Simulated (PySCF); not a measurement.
Gas-phase reaction: Ga(CH3)2Cl + GaCl3 + 2 HCl = 2 CH2Cl2 + 2 GaH2Cl

Energies from PySCF, thermal terms from the rigid-rotor harmonic-oscillator model, ideal gas at 1 bar. † marks an energy on the PBE0/def2-TZVP geometry and frequencies. CCSD(T) freezes the core. All species are closed-shell singlets. Ga: all electrons, no relativistic terms. Methyl groups turn as free rotors in Ga(CH3)2Cl. Ga(CH3)2Cl, GaH2Cl: computed as isolated molecules; such fragments, hydroxides, amides, oligomers or adducts are transient or little studied in the gas. CCSD(T) isn't extrapolated to the basis-set limit. The harmonic model lacks anharmonicity and excited electronic states, which grow with temperature; levels with a mode under 35 cm⁻¹ are left out.

ΔH° and ΔS° at 298 K: BLYP/def2-TZVP† 449 kJ, 15 J/K; CCSD(T)/def2-SVP† 516 kJ, 15 J/K; HF/def2-TZVP† 490 kJ, 15 J/K; PBE0/def2-QZVP† 473 kJ, 15 J/K.

Task: With the heat capacities included, give log10 K (1 bar) at 500, 600, 1400, 2000, 2500 K from BLYP/def2-TZVP†, CCSD(T)/def2-SVP†, HF/def2-TZVP†, PBE0/def2-QZVP†.

Result: 
| T (K) | BLYP/def2-TZVP† | CCSD(T)/def2-SVP† | HF/def2-TZVP† | PBE0/def2-QZVP† |
|---|---|---|---|---|
| 500 | -46.3 | -53.2 | -50.6 | -48.7 |
| 600 | -38.5 | -44.3 | -42.1 | -40.6 |
| 1400 | -16.4 | -18.8 | -17.9 | -17.2 |
| 2000 | -11.3 | -13.0 | -12.4 | -11.9 |
| 2500 | -8.9 | -10.3 | -9.8 | -9.4 |
